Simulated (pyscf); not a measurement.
Thermochemistry of product channels of H₃C–CH₂–F on the singlet surface, in kcal/mol, from ωB97M-D3(BJ)/def2-TZVP energies (ideal gas, 1 atm, RRHO with modes under 100 cm⁻¹ raised to 100, one conformer, R ln 2 for rigid chiral ones). Single points on ωB97X-D3(BJ)/def2-SVP structures (PySCF, gas phase).

| products | ΔE | ΔH(298 K) | ΔG(600 K) | ΔG(1200 K) |
|---|---|---|---|---|
| H₂C=CH₂ + HF | (withheld) | +16.0 | -2.9 | (withheld) |
| H₂C=CH–F + H₂ | +38.7 | +31.6 | +14.0 | -5.2 |
| :HC–CH₃ [singlet] + HF | (withheld) | +88.2 | +66.0 | +42.7 |

Q: Complete the blanks.

A: 
- H₂C=CH₂ + HF, ΔE: +19.3
- H₂C=CH₂ + HF, ΔG(1200 K): -22.2
- :HC–CH₃ [singlet] + HF, ΔE: +93.9

The channel to H₂C=CH₂ + HF turns favourable between 298 and 1200 K (ΔG from +6.7 kcal/mol to -22.2 kcal/mol). The channel to H₂C=CH–F + H₂ turns favourable between 298 and 1200 K (ΔG from +23.1 kcal/mol to -5.2 kcal/mol).

These are energies of the channels, which say nothing of barriers. A restricted singlet here is unstable towards spin polarisation, as is usual where a triplet lies low; its energy is less safe.
